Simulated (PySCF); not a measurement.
Vertical excitations of a molecule C₃H₁₁ClSi₂ from TDA-PBE/def2-SVPD (PySCF 2.14.0), as energy in eV (oscillator strength): 6.02 (0.021), 6.22 (0.013), 6.31 (0.004), 6.45 (0.025), 6.65 (0.026), 6.80 (0.025). Lowest triplet (TDA): 5.38 eV. Geometry optimised at r2SCAN-D4/def2-SVP. One conformer was computed; it need not be the lowest.

Problem. Which molecule gave these data?
A. C[Si@H](Cl)CC[SiH3]
B. [SiH3]CCC[SiH2]Cl
C. CC[Si@@](C)([SiH3])Cl
D. C[C@@H](CCl)[SiH2][SiH3]

Solution. C, CC[Si@@](C)([SiH3])Cl
